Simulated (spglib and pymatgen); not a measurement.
Space group I-43d (No. 220); a = b = c = 8.470 Å, α = β = γ = 90.00°

| atom | site | symmetry | x | y | z |
|---|---|---|---|---|---|
| Sm | 12b | -4.. | 0.1250 | 0.5000 | 0.2500 |
| S | 16c | .3. | 0.1768 | 0.1768 | 0.1768 |

### Question
Compute the powder pattern for Mo Kα radiation (λ = 0.71073 Å).

### Answer
Simulated powder pattern, Mo Kα, λ = 0.71073 Å (kinematic, ideal powder, no thermal factors, no anomalous dispersion; the 30 strongest lines at most, above 1 %, up to 2θ = 45°):

| 2θ (°) | d (Å) | I/Imax (%) | hkl |
|---|---|---|---|
| 11.80 | 3.458 | 100 | (211) |
| 13.63 | 2.995 | 8.2 | (220) |
| 15.25 | 2.678 | 95 | (310) |
| 18.06 | 2.264 | 60 | (321) |
| 19.32 | 2.117 | 2.3 | (400) |
| 21.63 | 1.894 | 44 | (420) |
| 22.70 | 1.806 | 29 | (332) |
| 23.72 | 1.729 | 9.3 | (422) |
| 24.71 | 1.661 | 36 | (431)+(510) |
| 26.57 | 1.546 | 9.5 | (521) |
| 27.46 | 1.497 | 2.4 | (440) |
| 29.98 | 1.374 | 44 | (532)+(611) |
| 30.78 | 1.339 | 8.2 | (620) |
| 31.56 | 1.307 | 18 | (541) |
| 33.07 | 1.249 | 5.3 | (631) |
| 33.80 | 1.223 | 9.2 | (444) |
| 35.22 | 1.175 | 10 | (640) |
| 35.92 | 1.153 | 32 | (721)+(633) |
| 36.60 | 1.132 | 5.8 | (642) |
| 37.27 | 1.112 | 2.2 | (730) |
| 38.58 | 1.076 | 6.2 | (651)+(732) |
| 39.22 | 1.059 | 2.3 | (800) |
| 41.10 | 1.012 | 7.5 | (653) |
| 41.71 | 0.998 | 2.4 | (822)+(660) |
| 42.31 | 0.985 | 14 | (743)+(750) |
| 43.50 | 0.959 | 4.1 | (752) |
| 44.08 | 0.947 | 1.7 | (840) |

Structure: Materials Project mp-2038, relaxed with DFT. Analysis: spglib and pymatgen, 0.01 Å.
